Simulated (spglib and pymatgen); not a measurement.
Simulated powder pattern, Fe Kα, λ = 1.93735 Å (kinematic, ideal powder, no thermal factors, no anomalous dispersion; the 14 strongest lines at most, above 1 %, up to 2θ = 90°):

```
2θ (°)  I/Imax (%)
------  ----------
37.68           44
41.00           11
45.56           40
47.66           28
53.11           74
53.73          100
55.00           17
55.58           33
55.60           18
60.55           15
78.94           21
79.91           11
79.99           11
80.47           20
```

### Question
Which structure gives this pattern?
A) Gd5(C2Cl)3, C2/m (No. 12), a = 21.7269 Å, b = 3.7339 Å, c = 15.3654 Å, α = γ = 90.00°, β = 123.15°
B) GdMoC2, Pnma (No. 62), a = 5.7275 Å, b = 3.4434 Å, c = 10.8195 Å, α = β = γ = 90.00°
C) Gd2Fe17C3, R-3m, hexagonal axes (No. 166), a = b = 8.6670 Å, c = 12.4670 Å, α = β = 90.00°, γ = 120.00°

### Answer
C, Gd2Fe17C3, R-3m, hexagonal axes (No. 166), a = b = 8.6670 Å, c = 12.4670 Å, α = β = 90.00°, γ = 120.00°

Other candidates: Gd5(C2Cl)3, DFT-relaxed, Materials Project mp-866789; GdMoC2, DFT-relaxed, Materials Project mp-1106263.

The structure is the DFT-relaxed one (GGA, GGA+U or r2SCAN) of Materials Project entry mp-1191346. By spglib and pymatgen, symprec 0.01 Å.
